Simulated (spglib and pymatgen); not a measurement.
**YbTlPd structure problem**

```yaml
crystal:
  lattice:
    - [7.75898, 0.00000, 0.00000]
    - [-3.87949, 6.71947, 0.00000]
    - [0.00000, 0.00000, 3.99248]
  atoms:
    - { symbol: Yb, position: [0.39996, 0.39996, 0.50000] }
    - { symbol: Yb, position: [0.00000, 0.60004, 0.50000] }
    - { symbol: Yb, position: [0.60004, 0.00000, 0.50000] }
    - { symbol: Tl, position: [0.00000, 0.26673, 0.00000] }
    - { symbol: Tl, position: [0.26673, 0.00000, 0.00000] }
    - { symbol: Tl, position: [0.73327, 0.73327, 0.00000] }
    - { symbol: Pd, position: [0.00000, 0.00000, 0.50000] }
    - { symbol: Pd, position: [0.33333, 0.66667, 0.00000] }
    - { symbol: Pd, position: [0.66667, 0.33333, 0.00000] }
```

### Question
Compute the reciprocal basis b1, b2, b3 (a_i·b_j = 2π δ_ij).

### Answer
rows in 1/Å:
```
0.8098  0.4675  0.0000
0.0000  0.9351  0.0000
0.0000  0.0000  1.5738
```

Zone volume 1.192 Å⁻³.

### Question
How many irreducible k-points remain of a Γ-centred 5×5×8 mesh, with time reversal?

### Answer
25 of 200.

Structure: Materials Project mp-11548, relaxed with DFT. Worked out with spglib and pymatgen to 0.01 Å.
